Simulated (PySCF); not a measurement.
Gas-phase reaction: 2 In(CH3)3 → 2 InCH3 + 4 H + C4H8 (isobutene)

Method: PySCF energies plus ideal-gas RRHO corrections (1 bar). † marks an energy on the PBE0/def2-TZVP geometry and frequencies. MP2 and CCSD(T) freeze the core. Open shells (unrestricted): H (multiplicity 2); the rest are closed-shell singlets. B3LYP is the form with VWN-RPA correlation. In: scalar-relativistic def2 core potential, no spin-orbit coupling. Methyl groups turn as free rotors in In(CH3)3. InCH3: computed as isolated molecules; such fragments, hydroxides, amides, oligomers or adducts are transient or little studied in the gas. MP2 isn't extrapolated to the basis-set limit; its ΔH°(298 K) is 930.2 kJ in def2-SVP and 996.4 kJ in def2-TZVPP. CCSD(T) isn't extrapolated to the basis-set limit. The harmonic model lacks anharmonicity and excited electronic states, which grow with temperature; levels with a mode under 35 cm⁻¹ are left out. Internal rotation in C4H8 (isobutene) is treated as a harmonic vibration of one conformer, which makes the entropy rough. Soft modes under 120 cm⁻¹ make the harmonic entropy rough for In(CH3)3.

ΔH° and ΔS° at 298 K: B3LYP/def2-TZVP† 966 kJ, 525 J/K; BLYP/def2-TZVP† 927 kJ, 525 J/K; CCSD(T)/def2-SVP† 933 kJ, 525 J/K; MP2/def2-TZVPP† 996 kJ, 525 J/K.

Q: With the heat capacities included, give log10 K (1 bar) at 600, 1400, 1600, 1800, 2000 K from B3LYP/def2-TZVP†, BLYP/def2-TZVP†, CCSD(T)/def2-SVP†, MP2/def2-TZVPP†.

A: 
| T (K) | B3LYP/def2-TZVP† | BLYP/def2-TZVP† | CCSD(T)/def2-SVP† | MP2/def2-TZVPP† |
|---|---|---|---|---|
| 600 | -56.2 | -52.9 | -53.4 | -58.9 |
| 1400 | -7.3 | -5.9 | -6.1 | -8.4 |
| 1600 | -2.7 | -1.4 | -1.6 | -3.7 |
| 1800 | 0.9 | 2.1 | 1.9 | 0.1 |
| 2000 | 3.8 | 4.8 | 4.7 | 3.0 |
